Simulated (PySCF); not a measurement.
Gas-phase reaction: H2SiNH + 3 SiH3 → NH2 + 2 Si2H5

Method: PySCF energies plus ideal-gas RRHO corrections (1 bar). † marks an energy on the PBE0/def2-TZVP geometry and frequencies; other levels use their own. MP2 and CCSD(T) freeze the core. 6-31G* has spherical d functions here. Open shells (unrestricted): SiH3 (multiplicity 2), NH2 (multiplicity 2), Si2H5 (multiplicity 2); the rest are closed-shell singlets. B3LYP is the form with VWN-RPA correlation. H2SiNH, Si2H5: computed as isolated molecules; such fragments, hydroxides, amides, oligomers or adducts are transient or little studied in the gas. MP2 isn't extrapolated to the basis-set limit. CCSD(T) isn't extrapolated to the basis-set limit.

```json
[
 {"level": "B3LYP/6-31G*", "ΔH°(298 K), kJ": "-115"},
 {"level": "BLYP/def2-TZVP†", "ΔH°(298 K), kJ": "-77"},
 {"level": "CCSD(T)/def2-TZVPP†", "ΔH°(298 K), kJ": "___"},
 {"level": "MP2/def2-SVP†", "ΔH°(298 K), kJ": "-87"},
 {"level": "MP2/def2-TZVPP†", "ΔH°(298 K), kJ": "___"},
 {"level": "r2SCAN/def2-TZVP†", "ΔH°(298 K), kJ": "___"},
 {"level": "ωB97M-V/def2-TZVP†", "ΔH°(298 K), kJ": "-116"}
]
```

Q: What belongs in the gaps?

A: 
- CCSD(T)/def2-TZVPP†, ΔH°(298 K), kJ: -114
- MP2/def2-TZVPP†, ΔH°(298 K), kJ: -84
- r2SCAN/def2-TZVP†, ΔH°(298 K), kJ: -125
